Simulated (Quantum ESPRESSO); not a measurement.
**Electric field gradients in CsKICl**

```xyz
4
Lattice="4.9911 0.0000 0.0000 0.0000 4.9911 0.0000 0.0000 0.0000 7.5094" Properties=species:S:1:pos:R:3 pbc="T T T"
K      0.0000     0.0000     0.0000
Cs     2.4956     2.4956     3.7547
I      2.4956     2.4956     0.0000
Cl     0.0000     0.0000     3.7547
```
The geometry is a computed Materials Project entry, not a measured one. It is CsKICl in P4/mmm; whether this form has been observed was not checked. Stability against distortions was not tested.

Convention: |Vzz| is the largest principal value, η_Q = (Vxx − Vyy)/Vzz, |C_Q| = |eQVzz/h|. Cores are frozen. Against all-electron runs on small test molecules, this scheme's |Vzz| missed by +10 % on K, −3 to −9 % on Cl. Cs, I had no test against all-electron runs. Spin–orbit coupling is left out, a limit on Cs, I.

Quadrupole moments taken as inputs (sizes, barn, from the tables of PySCF and pymatgen): ³⁹K 0.0585, ¹³³Cs 0.00343, ¹²⁷I 0.696, ³⁵Cl 0.0817.

Q: What do the calculations give at each independent site (field gradients by a PBE PAW density (pw.x of a modified build of Quantum ESPRESSO, JTH datasets) with the all-electron reconstruction of Petrilli and co-workers, 25 Ha, k-mesh 5×5×3 through Γ)?

A: 
```tsv
site	site symmetry	Vzz (a.u.)	η_Q	∣C_Q∣ (MHz)
K (atom 1)	4/mmm	0.106	0.00	1.46 (³⁹K)
Cs (atom 2)	4/mmm	0.214	0.00	0.17 (¹³³Cs)
I (atom 3)	4/mmm	-0.576	0.00	94.2 (¹²⁷I)
Cl (atom 4)	4/mmm	0.158	0.00	3.03 (³⁵Cl)
```
